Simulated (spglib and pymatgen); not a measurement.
# Ba3MgSb2O9 structure problem

A powder of Ba3MgSb2O9 is hexagonal.

Simulated powder pattern, Cu Kα, λ = 1.54184 Å (kinematic, ideal powder, no thermal factors, no anomalous dispersion; the 18 strongest lines at most, above 1 %, up to 2θ = 90°):

| 2θ (°) | I/Imax (%) |
|---|---|
| 17.26 | 9.7 |
| 18.29 | 11 |
| 21.11 | 12 |
| 25.15 | 17 |
| 29.95 | 50 |
| 30.12 | 100 |
| 35.24 | 26 |
| 37.08 | 12 |
| 39.63 | 16 |
| 42.99 | 32 |
| 47.03 | 17 |
| 53.39 | 20 |
| 53.49 | 20 |
| 56.86 | 15 |
| 59.54 | 9.8 |
| 62.62 | 19 |
| 68.17 | 9.8 |
| 86.86 | 11 |

Problem. Assign Miller indices and find the cell.

Solution. Centring P, a = b = 5.9339 Å, c = 14.6584 Å, α = β = 90.00°, γ = 120.00°. Lines: 17.26° (1 0 -1 0), 18.29° (1 0 -1 1), 21.11° (1 0 -1 2), 25.15° (1 0 -1 3), 29.95° (1 0 -1 4), 30.12° (1 1 -2 0), 35.24° (1 0 -1 5), 37.08° (2 0 -2 2), 39.63° (2 0 -2 3), 42.99° (2 0 -2 4), 47.03° (2 0 -2 5), 53.39° (2 1 -3 4), 53.49° (3 0 -3 0), 56.86° (2 1 -3 5), 59.54° (1 0 -1 9), 62.62° (2 2 -4 0), 68.17° (2 0 -2 9), 86.86° (4 1 -5 0). The structure behind the pattern has space group P6₃/mmc (No. 194); the lines alone need not fix it.

Structure: Materials Project mp-16978, relaxed with DFT. Worked out with spglib and pymatgen to 0.01 Å.
